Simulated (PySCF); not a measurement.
Isomers of C2H5B. Gas-phase values, no solvent. One relaxed conformer stands for each flexible species; it need not be the lowest. Strings in code marks are SMILES.

The numbers are results of PBE-D3(BJ)/def2-TZVP // PBE0-D4/def2-TZVP (PySCF), not measurements. All candidates: neutral, multiplicity 1. Delta-SCF ions had no search for a lower state. Excitations are Tamm–Dancoff values on a coarser integration grid. The basis has no diffuse functions, so Rydberg states are missing or too high.

```yaml
vertical ionisation energy (Delta-SCF): 8.56 eV
dipole_moment: 1.68 D
T1 excitation (TDA): 3.00 eV
```

**Question.** Which member has these values?
A) `B1CC1`
B) `[H]/B=C/C`
C) `C=BC`

**Answer.** C, `C=BC`. The others give `[H]/B=C/C`: 8.62 eV, 0.09 D, 2.41 eV; `B1CC1`: 9.74 eV, 0.32 D, 3.29 eV
